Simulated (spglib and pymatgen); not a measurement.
```cif
data_Tb4Zn34
_chemical_formula_sum 'Tb4 Zn34'
_space_group_name_H-M_alt 'P63/mmc'
_space_group_IT_number 194
_space_group_name_Hall '-P 6c 2c'
_cell_length_a 8.85823
_cell_length_b 8.85823
_cell_length_c 8.66446
_cell_angle_alpha 90.000
_cell_angle_beta 90.000
_cell_angle_gamma 120.000
loop_
_atom_site_label
_atom_site_type_symbol
_atom_site_symmetry_multiplicity
_atom_site_Wyckoff_symbol
_atom_site_fract_x
_atom_site_fract_y
_atom_site_fract_z
_atom_site_occupancy
Tb1 Tb 2 d 0.66667 0.33333 0.25000 1
Tb2 Tb 2 b 0.00000 0.00000 0.25000 1
Zn1 Zn 12 k 0.32410 0.16205 0.02035 1
Zn2 Zn 4 f 0.33333 0.66667 0.10243 1
Zn3 Zn 6 g 0.50000 0.50000 0.50000 1
Zn4 Zn 12 j 0.04032 0.36941 0.25000 1
```

**Question.** Do the factor-group analysis of the Γ-point phonons.

**Answer.** Point group 6/mmm, 38 atoms in the primitive cell, 114 modes. Γ = 5A1g + 3A2g + 6B1g + 2B2g + 6E1g + 10E2g + 3A1u + 8A2u + 4B1u + 7B2u + 13E1u + 9E2u. Acoustic: A2u + E1u. IR active: 7A2u + 12E1u. Raman active: 5A1g + 6E1g + 10E2g. Silent: 3A2g + 6B1g + 2B2g + 3A1u + 4B1u + 7B2u + 9E2u. (Labels as in phonopy's character tables, standard setting.)

Structure: Materials Project mp-30880, relaxed with DFT. By spglib and pymatgen, symprec 0.01 Å.
